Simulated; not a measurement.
# Relaxing random alloy of the tetragonal HfO2 with Si on Hf sites line, x = 0.25 (96 atoms)

How does random alloy of the tetragonal HfO2 with Si on Hf sites line, x = 0.25 (96 atoms) relax, and what do bonds, charges and levels look like afterwards?

Calculated with an electronic-structure code; Kohn-Sham DFT, PBE, PAW (set soft_2), plane waves.

### Step 1. Set-up

The cell holds 96 atoms: 24 Hf, 64 O and 8 Si. Its edges and angles: a = 9.976 Å, b = 9.976 Å, c = 10.277 Å, α = 90.0°, β = 90.0°, γ = 90.0°. It derives from HfO2 (tetragonal HfO2 with Si on Hf sites) and SiO2, repeated 2×2×2. Tetragonal HfO2 with Si on Hf sites: 96 atoms, 8 of 32 Hf sites given to Si at random, cell and internal coordinates interpolated linearly between the end members (Vegard's rule); not relaxed, displaced by a Gaussian of 0.02 Å. Lattice constants are starting values near those of PBE.

Limits known from the start: The host structure and its lattice constant were typed by rule, without a check against the phase diagram. Spin–orbit coupling is left out, which matters for the levels of the heavy elements.

### Step 2. Single point at the start

The forces at the start show how far the geometry lies from a minimum of this functional.

Input file input.yaml:

```yaml
crystal:
  lattice:
    - [9.97636, 0.0, 0.0]
    - [0.0, 9.97636, 0.0]
    - [0.0, 0.0, 10.27695]
  atoms:
    - { symbol: Hf, position: [0.25326, 0.37377, 0.12397] }
    - { symbol: Hf, position: [0.24785, 0.12673, 0.37052] }
    - { symbol: O, position: [0.1285, 0.99847, 0.02562] }
    - { symbol: O, position: [0.1245, 0.00293, 0.27099] }
    - { symbol: O, position: [0.37435, 0.99923, 0.47721] }
    - { symbol: O, position: [0.3728, 0.99965, 0.22329] }
    - { symbol: Hf, position: [8.0e-05, 0.12617, 0.12286] }
    - { symbol: Hf, position: [0.00229, 0.37681, 0.37598] }
    - { symbol: O, position: [0.37681, 0.24863, 0.02476] }
    - { symbol: O, position: [0.37312, 0.24946, 0.27603] }
    - { symbol: O, position: [0.12361, 0.2492, 0.47366] }
    - { symbol: O, position: [0.12331, 0.24865, 0.22498] }
    - { symbol: Si, position: [0.24776, 0.37547, 0.62823] }
    - { symbol: Hf, position: [0.25149, 0.12462, 0.87327] }
    - { symbol: O, position: [0.1235, 0.00339, 0.5251] }
    - { symbol: O, position: [0.12372, 0.00038, 0.77909] }
    - { symbol: O, position: [0.37524, 0.00124, 0.97558] }
    - { symbol: O, position: [0.37429, 0.99771, 0.72432] }
    - { symbol: Hf, position: [0.99958, 0.12618, 0.62663] }
    - { symbol: Hf, position: [0.00187, 0.37557, 0.87672] }
    - { symbol: O, position: [0.37349, 0.25251, 0.526] }
    - { symbol: O, position: [0.3744, 0.25098, 0.77485] }
    - { symbol: O, position: [0.12727, 0.25305, 0.97925] }
    - { symbol: O, position: [0.1222, 0.2471, 0.72402] }
    - { symbol: Hf, position: [0.25032, 0.87676, 0.12561] }
    - { symbol: Si, position: [0.24595, 0.62439, 0.37661] }
    - { symbol: O, position: [0.12546, 0.50153, 0.02457] }
    - { symbol: O, position: [0.1246, 0.50037, 0.2758] }
    - { symbol: O, position: [0.3754, 0.50024, 0.47369] }
    - { symbol: O, position: [0.37576, 0.50024, 0.2272] }
    - { symbol: Hf, position: [0.0024, 0.62537, 0.12427] }
    - { symbol: Hf, position: [0.99872, 0.87585, 0.37515] }
    - { symbol: O, position: [0.37431, 0.75009, 0.02379] }
    - { symbol: O, position: [0.3764, 0.7491, 0.27738] }
    - { symbol: O, position: [0.12581, 0.75119, 0.47287] }
    - { symbol: O, position: [0.12534, 0.75148, 0.22314] }
    - { symbol: Si, position: [0.24947, 0.87507, 0.62233] }
    - { symbol: Si, position: [0.25063, 0.6267, 0.87333] }
    - { symbol: O, position: [0.1257, 0.49737, 0.52492] }
    - { symbol: O, position: [0.12176, 0.50225, 0.7758] }
    - { symbol: O, position: [0.37495, 0.49845, 0.97748] }
    - { symbol: O, position: [0.37894, 0.49628, 0.72741] }
    - { symbol: Hf, position: [0.00326, 0.62568, 0.62267] }
    - { symbol: Si, position: [0.00173, 0.87464, 0.87382] }
    - { symbol: O, position: [0.37253, 0.7511, 0.52654] }
    - { symbol: O, position: [0.37375, 0.75104, 0.77277] }
    - { symbol: O, position: [0.12661, 0.75009, 0.97464] }
    - { symbol: O, position: [0.1248, 0.75174, 0.72646] }
    - { symbol: Hf, position: [0.75106, 0.37528, 0.12515] }
    - { symbol: Hf, position: [0.75124, 0.12547, 0.37633] }
    - { symbol: O, position: [0.62438, 0.99512, 0.02702] }
    - { symbol: O, position: [0.62938, 0.00088, 0.27481] }
    - { symbol: O, position: [0.87473, 0.99976, 0.47503] }
    - { symbol: O, position: [0.87275, 0.99896, 0.22306] }
    - { symbol: Hf, position: [0.5005, 0.12441, 0.12596] }
    - { symbol: Hf, position: [0.49965, 0.37698, 0.37542] }
    - { symbol: O, position: [0.87939, 0.2462, 0.02374] }
    - { symbol: O, position: [0.87681, 0.25507, 0.27452] }
    - { symbol: O, position: [0.62509, 0.24955, 0.47759] }
    - { symbol: O, position: [0.62442, 0.25136, 0.22438] }
    - { symbol: Hf, position: [0.74745, 0.37563, 0.62598] }
    - { symbol: Hf, position: [0.75259, 0.12478, 0.8738] }
    - { symbol: O, position: [0.62613, 0.00048, 0.52555] }
    - { symbol: O, position: [0.62485, 0.00233, 0.77572] }
    - { symbol: O, position: [0.87882, 0.00223, 0.97628] }
    - { symbol: O, position: [0.87174, 0.00121, 0.72582] }
    - { symbol: Hf, position: [0.50163, 0.12709, 0.62422] }
    - { symbol: Hf, position: [0.50165, 0.37387, 0.8788] }
    - { symbol: O, position: [0.87233, 0.24647, 0.52179] }
    - { symbol: O, position: [0.87321, 0.24776, 0.77881] }
    - { symbol: O, position: [0.62435, 0.24731, 0.97717] }
    - { symbol: O, position: [0.62382, 0.24752, 0.7267] }
    - { symbol: Hf, position: [0.75125, 0.87413, 0.12774] }
    - { symbol: Hf, position: [0.75026, 0.62824, 0.37598] }
    - { symbol: O, position: [0.62812, 0.50022, 0.02263] }
    - { symbol: O, position: [0.62991, 0.49891, 0.27461] }
    - { symbol: O, position: [0.8736, 0.49959, 0.47547] }
    - { symbol: O, position: [0.8754, 0.50133, 0.22849] }
    [... 12 atom lines left out ...]
    - { symbol: Hf, position: [0.50168, 0.62809, 0.62648] }
    - { symbol: Hf, position: [0.50177, 0.87324, 0.87331] }
    - { symbol: O, position: [0.87211, 0.75247, 0.52451] }
    - { symbol: O, position: [0.87781, 0.74843, 0.77415] }
    - { symbol: O, position: [0.62519, 0.75185, 0.97512] }
    - { symbol: O, position: [0.62542, 0.75003, 0.72534] }
kpoints:
  mp_grid: { grid: [2, 2, 2] }
hamiltonian:
  xc: pbe
scf:
  occupations: { method: fermi_dirac, width: 0.025 }
output:
  forces: true
```

The run is started by

```sh
> dft run input.yaml --threads 5 --pin off --max-ram 76800MiB --backend cuda --events-out ev --progress --plain --runs-dir out
```

Numbers of over 12 decimals in the logs are rounded to 6 here.

What it wrote:

```text
Engine: dft, x86_64-unknown-linux-gnu
Pseudopotentials: kind: paw
Pseudopotential: Hf, paw, valence charge 26, recommended cutoff 420 eV (normal), Hf.paw
Pseudopotential: O, paw, valence charge 6, recommended cutoff 420 eV (normal), O.paw
Pseudopotential: Si, paw, valence charge 4, recommended cutoff 420 eV (normal), Si.paw
[... 5 lines on functional and potentials left out ...]
concurrent solve slots: 4 of 5 are kept, ahead of what memory takes: no pass of the eigensolver takes more rounds on 4
device memory: the entry about to start is reckoned to put 16.7 GiB on a device that reports 37.2 GiB free
GPU FFT provider: cuFFT
GPU libraries: cuBLAS 13.8.2, cuFFT 12.4.0, cuSOLVER 12.3.4
Crystal: 96 atoms, lattice volume = 1022.842 Å³
Basis set: ecut = 420 eV, 19959 PW (Γ), exchange–correlation on 144×144×144 points (8 copies of the dense FFT grid, shifted against one another)
Bands: 616, of which v1, the nominal top of the filled ones, is band 520 counted from 1 (519 counted from 0)
Symmetry: 1 space group operations
Space group: P1 (ITA 1), of the structure as read, at distance tolerance 1.0e-4 Å
k-points: 8
[... 7 lines on functional and potentials left out ...]
Initial density: superposition of atomic densities (neutral atoms: chi_scale 0, normalization atom), corrected by the library's trained network
Initial wavefunctions: pseudopotential atomic-orbital guess
GPU buffer pool allocated for 373248 grid points (all kernels)
GPU transforms: local potential and band sums: pruned to the plane-wave sphere, on 72×72×72
Functional: x = pbe(κ = 0.804, μ = 0.219515), c = pbe(β = 0.066725)
SCF iter   1: F=—  HF=-418830.368487 eV  |F-HF|=—  |Δ(HF+E_count)|=         —  Δρ=4.67e-3  dr2=1.56e-1  ethr=1.77e-3  ⟨swp⟩=6.0  Hψ=15328  notcnv=0  defer=608
preconditioner: auto → Resta (q_TF=auto, 2.736 Å⁻¹)  ε∞=5.6  [insulator: Δε(μ)=2.226 eV  Ē_g=17.090 eV  σ=0.025 eV  W_gap=1.00  n_scr=356 (ndim 8)  ℏωp=36.6 eV  f_vac=0.045  D(μ)=0.00/eV (n_scr^D=0)  ε∞_Penn≈5.6]
SCF iter   2: F=—  HF=-418830.361767 eV  |F-HF|=—  |Δ(HF+E_count)|=   6.72e-3  Δρ=2.38e-3  dr2=2.88e-2  ethr=1.50e-5  ⟨swp⟩=2.0  Hψ=9128  notcnv=0  defer=703
SCF iter   3: F=—  HF=-418830.369446 eV  |F-HF|=—  |Δ(HF+E_count)|=   7.68e-3  Δρ=9.85e-4  dr2=8.57e-3  ethr=2.77e-6  ⟨swp⟩=2.0  Hψ=7568  notcnv=0  defer=599
automatic band count: iteration 3 solves 603 bands in place of 616: the levels show a gap, and the empty bands left out lie too high to hold charge; the band table lists the bands solved (type scf.n_extra_bands for more)
SCF iter   4: F=—  HF=-418830.374596 eV  |F-HF|=—  |Δ(HF+E_count)|=   5.15e-3  Δρ=2.77e-4  dr2=7.65e-4  ethr=8.24e-7  ⟨swp⟩=2.0  Hψ=7583  notcnv=0  defer=599
SCF iter   5: F=—  HF=-418830.365457 eV  |F-HF|=—  |Δ(HF+E_count)|=   9.14e-3  Δρ=1.52e-4  dr2=2.31e-4  ethr=7.36e-8  ⟨swp⟩=2.0  Hψ=7616  notcnv=0  defer=599
SCF iter   6: F=—  HF=-418830.365451 eV  |F-HF|=—  |Δ(HF+E_count)|=   6.60e-6  Δρ=6.14e-5  dr2=3.89e-5  ethr=2.22e-8  ⟨swp⟩=2.0  Hψ=7616  notcnv=0  defer=599
SCF iter   7: F=—  HF=-418830.371616 eV  |F-HF|=—  |Δ(HF+E_count)|=   6.17e-3  Δρ=2.44e-5  dr2=5.90e-6  ethr=3.74e-9  ⟨swp⟩=2.0  Hψ=7616  notcnv=0  defer=599
SCF iter   8: F=—  HF=-418830.371620 eV  |F-HF|=—  |Δ(HF+E_count)|=   4.15e-6  Δρ=1.16e-5  dr2=1.37e-6  ethr=5.67e-10  ⟨swp⟩=2.0  Hψ=8376  notcnv=0  defer=599
SCF iter   9: F=—  HF=-418830.371621 eV  |F-HF|=—  |Δ(HF+E_count)|=   5.99e-7  Δρ=7.19e-6  dr2=4.65e-7  ethr=1.32e-10  ⟨swp⟩=2.0  Hψ=7616  notcnv=0  defer=599
SCF iter  10: F=-418830.371621 eV  HF=-418830.371621 eV  |F-HF|=1.74e-8  |Δ(HF+E_count)|=   1.39e-8  Δρ=1.52e-6  dr2=2.22e-8  ethr=9.62e-12  ⟨swp⟩=3.2  Hψ=16981  notcnv=0
SCF 1 converged in 10 iterations: F = -418830.371621 eV  dr2 = 2.22e-8
  greatest PAW one-centre occupation: 0.999 electrons in one spin orbital (limit 2), on the Hf atom at site 6 (counted from 0), in its partial waves of l = 0
SCF converged after 10 iterations
Free energy (F): -418830.371621 eV
Harris-Foulkes:  -418830.371621 eV  (|F-HF|=1.74e-8)
Internal energy: -418830.371621 eV  (E = F + TS)
E sigma→0 (E₀):  -418830.371621 eV
Fermi energy:    14.522799 eV
--- Per-component energies (eV) ---
  E_band       = 360.261147
  E_kinetic    = 21704.487165
  E_local      = -170832.577592  (includes V_loc(G=0)·N_el)
  E_nonlocal   = -26587.503640
  E_hartree    = 78503.457125
  E_xc         = -12376.130148
  E_vxc        = -12809.282847  (∫ρ·V_xc dr)
  E_paw        = -180475.302324  (= ΣΔE_a)
  E_vpaw       = 31878.067223  (= ΣTr[D̂ρ^β])
  E_aug_tail   = 0.158126  (compensation charges beyond the density's cutoff)
  E_ewald      = -128766.960332
  E_smearing   = -0.000000  (= −TS)
  E_closure    = -0.000000  (closes the sum)
  Σ components = -418830.371621   (vs F -418830.371621, Δ=0.00e0)
--- Forces (eV/Å), atoms counted from 1 ---
  atom   1  Hf    -0.60800649     0.23398180     0.00059329
  atom   2  Hf    -0.02178776    -0.47532026     1.02394520
  atom   3  O     -0.70217641     0.32738598    -0.56154088
  atom   4  O     -0.45054686    -0.53520243     0.51217040
  atom   5  O     -0.15280059     0.17835859    -0.15667798
  atom   6  O      0.71153929     0.25790452     0.69667529
  atom   7  Hf     0.52728729    -1.02946207     0.40275845
  atom   8  Hf    -0.72113476    -0.50893527     0.17610367
  atom   9  O     -0.02247122     0.31429113    -0.11887121
  atom  10  O      0.48871194     0.45519830    -0.44499238
  atom  11  O      0.11867329    -0.02671626     0.61140171
  atom  12  O      0.59646229     0.77575011     0.15305145
  atom  13  Si     0.66067211    -0.00133483    -0.23306615
  atom  14  Hf     0.03674816    -0.12908389     0.78386948
[...]
atom  95  O      2.05345806    -2.95027235    -1.22490070
  atom  96  O      2.54753430     2.38234030    -0.71376694
  max |Σ_I F_I| component: 6.02e-5 eV/Å
```

It took 7.5 s on 1 × NVIDIA H100 80GB HBM3 with 5 threads of AMD EPYC 7R13 (Zen 3), shared host; peak memory 1.4 GiB; 16 s of CPU time.

That memory is the host's; the program planned up to 16.7 GiB on the GPU.

Read from the output:

```yaml
free_energy: -418830.3716 eV
free_energy_per_atom: -4362.8164 eV/atom
scf_cycles: 10
r_m_s_force_component: 1.133 eV/Å
longest_force: 3.983 eV/Å
fermi_energy: 14.52 eV
```

The r.m.s. force component of 1.1 eV/Å sets the starting point.

Length of the force by element:

```tsv
element	coordination	atoms	mean length of the force (eV/Å)	spread	least	most
Hf	all	24	0.873	0.246	0.445	1.41
O	all	64	1.93	1.31	0.266	3.98
Si	all	8	0.474	0.214	0.164	0.811
```

[end of part 1 of 4]

[Logs are printed without paths, hosts, clocks, repeated set-up lines and the standing remarks that a program may print on its own settings, such as how far it seeks lower states.]

[Hosts, paths, dates, database ids (printed as entryN), source tags and the programs' standing remarks are cut or masked in the printed files.]
